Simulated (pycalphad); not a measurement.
## Effect of Mg content in Al-Cu-Mg

Source of the numbers: pycalphad with the COST 507 light-alloy database (1999); pressure 1 atm. These are 1990s assessments: newer ones move some temperatures and phases. Phase fractions are per mole of atoms. Kinetics are ignored, which matters at the lower temperatures.

```json
[
 {"alloy": "Al-19.29Cu-1.372Mg (wt.%)", "liquidus (K)": "871", "first solid": "FCC_A1", "solidus (K)": "789", "phases at 360 K": "FCC_A1 0.71, ALCU_THETA 0.23, SPHASE 0.07"},
 {"alloy": "Al-19.35Cu-4.119Mg (wt.%)", "liquidus (K)": "855", "first solid": "FCC_A1", "solidus (K)": "776", "phases at 360 K": "FCC_A1 0.67, SPHASE 0.20, ALCU_THETA 0.12"},
 {"alloy": "Al-19.38Cu-5.504Mg (wt.%)", "liquidus (K)": "…", "first solid": "FCC_A1", "solidus (K)": "776", "phases at 360 K": "…"},
 {"alloy": "Al-19.5Cu-11.07Mg (wt.%)", "liquidus (K)": "809", "first solid": "FCC_A1", "solidus (K)": "767", "phases at 360 K": "FCC_A1 0.55, SPHASE 0.30, TAU 0.15"}
]
```

Fill in the missing entries.


- Al-19.38Cu-5.504Mg (wt.%), liquidus (K): 847
- Al-19.38Cu-5.504Mg (wt.%), phases at 360 K: FCC_A1 0.66, SPHASE 0.27, ALCU_THETA 0.07

Database names, with the compositions (at.%) that they take in these runs: ALCU_THETA: Al 67 Cu 32; SPHASE: Al 50 Cu 25 Mg 25; TAU: Al 49-52 Mg 39 Cu 9-11. FCC_A1 is fcc.
